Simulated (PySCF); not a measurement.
Gas-phase reaction: 3 GeH₂F₂ + 4 Cl → 2 GeHF₃ + 2 H₂ + GeCl₄

Energies from PySCF (xtb for GFN2), thermal terms from the rigid-rotor harmonic-oscillator model, ideal gas at 1 bar. † marks an energy on the PBE0/def2-TZVP geometry and frequencies; other levels use their own. CCSD(T) freezes the core. 6-31G* has spherical d functions here. Open shells (unrestricted): Cl (multiplicity 2); the rest are closed-shell singlets. GFN2 has no spin-polarisation term. Spin-orbit splitting is ignored; it lowers the true energy and changes the entropy of Cl. B3LYP is the form with VWN-RPA correlation. Ge: all electrons, no relativistic terms. GeH₂F₂, GeHF₃: computed as isolated molecules; such fragments, hydroxides, amides, oligomers or adducts are transient or little studied in the gas. CCSD(T) isn't extrapolated to the basis-set limit.

| level | ΔH°(298 K), kJ |
|---|---|
| B3LYP/6-31G* | -1004 |
| CCSD(T)/def2-TZVPP† | [?] |
| GFN2-xTB | -1017 |
| PBE0/def2-TZVP | -1083 |
| ωB97M-V/def2-TZVP† | [?] |

Problem. Fill in the missing entries.

Solution. 
- CCSD(T)/def2-TZVPP†, ΔH°(298 K), kJ: -1059
- ωB97M-V/def2-TZVP†, ΔH°(298 K), kJ: -1106
